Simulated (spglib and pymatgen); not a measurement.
Space group P4mm (No. 99); a = 4.0651 Å, b = 4.0651 Å, c = 5.4611 Å, α = 90.00°, β = 90.00°, γ = 90.00°

| atom | site | symmetry | x | y | z |
|---|---|---|---|---|---|
| Sm | 1b | 4mm | 0.5000 | 0.5000 | 0.7015 |
| Si | 1a | 4mm | 0.0000 | 0.0000 | 0.9660 |
| Pt | 2c | 2mm. | 0.0000 | 0.5000 | 0.1957 |
| Pt | 1a | 4mm | 0.0000 | 0.0000 | 0.5494 |

Q: Compute the powder pattern for Ag Kα radiation (λ = 0.560885 Å).

A: Simulated powder pattern, Ag Kα, λ = 0.560885 Å (kinematic, ideal powder, no thermal factors, no anomalous dispersion; the 30 strongest lines at most, above 1 %, up to 2θ = 30°):

| 2θ (°) | I/Imax (%) | hkl |
|---|---|---|
| 5.89 | 9.8 | (001) |
| 7.91 | 2.0 | (100) |
| 9.87 | 7.6 | (101) |
| 11.79 | 17 | (002) |
| 12.66 | 100 | (111) |
| 14.21 | 16 | (102) |
| 15.86 | 37 | (200) |
| 16.29 | 16 | (112) |
| 16.93 | 3.3 | (201) |
| 17.72 | 4.2 | (003) |
| 18.71 | 3.0 | (211) |
| 19.44 | 8.3 | (103) |
| 19.81 | 17 | (202) |
| 21.01 | 8.2 | (113) |
| 21.36 | 10 | (212) |
| 22.50 | 14 | (220) |
| 23.28 | 1.4 | (221) |
| 23.71 | 1.7 | (004) |
| 23.87 | 7.2 | (203) |
| 25.03 | 3.2 | (104) |
| 25.18 | 7.7 | (213) |
| 25.48 | 8.0 | (222) |
| 25.90 | 28 | (311) |
| 26.29 | 5.1 | (114) |
| 26.72 | 2.6 | (302) |
| 27.91 | 7.0 | (312) |
| 28.65 | 3.9 | (204) |
| 28.79 | 4.1 | (223) |
| 29.77 | 3.7 | (214) |
| 29.90 | 2.2 | (303) |

The structure is the DFT-relaxed one (GGA, GGA+U or r2SCAN) of Materials Project entry mp-1207210. Worked out with spglib and pymatgen to 0.01 Å.
